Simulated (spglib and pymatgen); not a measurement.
```cif
data_Ca8O24Ti8
_chemical_formula_sum 'Ca8 Ti8 O24'
_space_group_name_H-M_alt 'Cmcm'
_space_group_IT_number 63
_space_group_name_Hall '-C 2c 2'
_cell_length_a 7.61258
_cell_length_b 7.69285
_cell_length_c 7.68510
_cell_angle_alpha 90.000
_cell_angle_beta 90.000
_cell_angle_gamma 90.000
loop_
_atom_site_label
_atom_site_type_symbol
_atom_site_symmetry_multiplicity
_atom_site_Wyckoff_symbol
_atom_site_fract_x
_atom_site_fract_y
_atom_site_fract_z
_atom_site_occupancy
Ca1 Ca 4 c 0.00000 0.48560 0.25000 1
Ca2 Ca 4 c 0.00000 0.01092 0.75000 1
Ti1 Ti 8 d 0.25000 0.25000 0.00000 1
O1 O 8 g 0.20492 0.25516 0.25000 1
O2 O 8 f 0.00000 0.70881 0.04402 1
O3 O 8 e 0.20575 0.00000 0.00000 1
```

### Question
With the formal charges Ca +2, Ti +4, O -2, give the electrostatic site potentials and the Ewald energy per formula unit.

### Answer
Ewald energy -184.38 eV per CaTiO3 (-17790 kJ/mol). Potentials: Ca (4c at 0.000, 0.486, 0.250) -21.27 V, Ca (4c at 0.000, 0.011, 0.750) -21.11 V, Ti (8d) -45.32 V, O (8g) 24.28 V, O (8f) 24.08 V, O (8e) 24.19 V (zero of potential: the cell average). This is the point-charge term alone, without repulsion, polarisation or covalency.

Structure: Materials Project mp-1205364, relaxed with DFT. (spglib and pymatgen; tolerance 0.01 Å.)
